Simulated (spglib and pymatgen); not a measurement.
Simulated powder pattern, Cu Kα, λ = 1.54184 Å (kinematic, ideal powder, no thermal factors, no anomalous dispersion; the 14 strongest lines at most, above 1 %, up to 2θ = 90°):

```json
[
 {"2θ (°)": "24.23", "I/Imax (%)": "8.5"},
 {"2θ (°)": "28.98", "I/Imax (%)": "100"},
 {"2θ (°)": "29.69", "I/Imax (%)": "97"},
 {"2θ (°)": "32.32", "I/Imax (%)": "12"},
 {"2θ (°)": "32.59", "I/Imax (%)": "21"},
 {"2θ (°)": "33.74", "I/Imax (%)": "24"},
 {"2θ (°)": "35.63", "I/Imax (%)": "21"},
 {"2θ (°)": "47.61", "I/Imax (%)": "17"},
 {"2θ (°)": "48.13", "I/Imax (%)": "10"},
 {"2θ (°)": "49.88", "I/Imax (%)": "24"},
 {"2θ (°)": "49.96", "I/Imax (%)": "11"},
 {"2θ (°)": "52.74", "I/Imax (%)": "8.1"},
 {"2θ (°)": "59.58", "I/Imax (%)": "10"},
 {"2θ (°)": "60.77", "I/Imax (%)": "11"}
]
```

**Question.** To which candidate does the pattern belong?
A. Ho2WO6, P2/c (No. 13), a = 7.5906 Å, b = 5.3134 Å, c = 11.3161 Å, α = γ = 90.00°, β = 104.56°
B. HoBrO, R-3m, hexagonal axes (No. 166), a = b = 3.8020 Å, c = 29.9758 Å, α = β = 90.00°, γ = 120.00°
C. NaHoO2, I4₁/amd, origin choice 1 (No. 141), a = b = 4.5672 Å, c = 10.1395 Å, α = β = γ = 90.00°
D. ReWO6, Fm-3m (No. 225), a = b = c = 7.6653 Å, α = β = γ = 90.00°

**Answer.** A, Ho2WO6, P2/c (No. 13), a = 7.5906 Å, b = 5.3134 Å, c = 11.3161 Å, α = γ = 90.00°, β = 104.56°

Other candidates: NaHoO2, DFT-relaxed, Materials Project mp-755141; ReWO6, DFT-relaxed, Materials Project mp-1404693; HoBrO, DFT-relaxed, Materials Project mp-755565.

Coordinates from mp-775211 of the Materials Project (computed, not measured). (spglib and pymatgen; tolerance 0.01 Å.)
